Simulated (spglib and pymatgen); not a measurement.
**Ti₂Te₃: a form to analyse**

Space group R-3, hexagonal axes (No. 148); a = 6.846 Å, b = 6.846 Å, c = 19.002 Å, α = 90.00°, β = 90.00°, γ = 120.00°

| atom | site | symmetry | x | y | z |
|---|---|---|---|---|---|
| Ti | 3b | -3. | 0.0000 | 0.0000 | 0.5000 |
| Ti | 6c | 3. | 0.0000 | 0.0000 | 0.1601 |
| Ti | 3a | -3. | 0.0000 | 0.0000 | 0.0000 |
| Te | 18f | 1 | 0.3427 | 0.0031 | 0.0805 |

### Question
List the spots of the zero-order Laue zone for the beam along [111].

### Answer
one of each Friedel pair, out to 0.71 1/Å (kinematic intensities, thin crystal, no double diffraction; above 0.5 % of the strongest):

```
hkl      g (1/Å)  d (Å)  I (%)
-------  -------  -----  -----
0 1 -1     0.177  5.660    2.1
0 2 -2     0.353  2.830    2.5
3 -2 -1    0.449  2.225    1.8
3 -1 -2    0.459  2.181    1.8
3 -3 0     0.506  1.976    100
3 0 -3     0.530  1.887    0.9
0 3 -3     0.530  1.887    0.8
3 1 -4     0.644  1.554    1.1
0 4 -4     0.707  1.415    0.6
```

Structure: Materials Project mp-1217180, relaxed with DFT. Analysis: spglib and pymatgen, 0.01 Å.
